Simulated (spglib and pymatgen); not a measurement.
# Ho structure problem

Space group Fm-3m (No. 225); a = b = c = 4.988 Å, α = β = γ = 90.00°

| atom | site | symmetry | x | y | z |
|---|---|---|---|---|---|
| Ho | 4a | m-3m | 0.0000 | 0.0000 | 0.0000 |

### Question
Which lines does a powder of this crystal give with Co Kα radiation (λ = 1.79026 Å)?

### Answer
Simulated powder pattern, Co Kα, λ = 1.79026 Å (kinematic, ideal powder, no thermal factors, no anomalous dispersion; the 30 strongest lines at most, above 1 %, up to 2θ = 90°):

| 2θ (°) | d (Å) | I/Imax (%) | hkl |
|---|---|---|---|
| 36.21 | 2.880 | 100 | (111) |
| 42.06 | 2.494 | 50 | (200) |
| 61.00 | 1.764 | 35 | (220) |
| 73.04 | 1.504 | 42 | (311) |
| 76.87 | 1.440 | 12 | (222) |

Structure: Materials Project mp-10765, relaxed with DFT. By spglib and pymatgen, symprec 0.01 Å.
